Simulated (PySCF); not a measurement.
Computed with PBE-D3(BJ)/def2-TZVP // B3LYP-D3(BJ)/def2-TZVP run with PySCF. All species are isolated molecules in the gas phase. One relaxed conformer stands for a flexible species; it need not be the lowest. Excitations are Tamm–Dancoff values on a coarser integration grid. The basis has no diffuse functions, so Rydberg states are missing or too high.

Reference species (SMILES): `O=C=CO` (neutral, multiplicity 1).

```
Property                Value
-------------------  --------
T1 excitation (TDA)   2.46 eV
HOMO–LUMO gap         2.77 eV
LUMO                 -2.67 eV
```

Changed species: `C1(=O)OC1`.

Question: Predict the effect on the T1 excitation (TDA), HOMO–LUMO gap and LUMO.

Answer: the T1 excitation (TDA) rises by 2.68 eV, to 5.14 eV; the HOMO–LUMO gap increases by 2.70 eV, to 5.47 eV; the LUMO rises by 1.40 eV, to -1.27 eV.
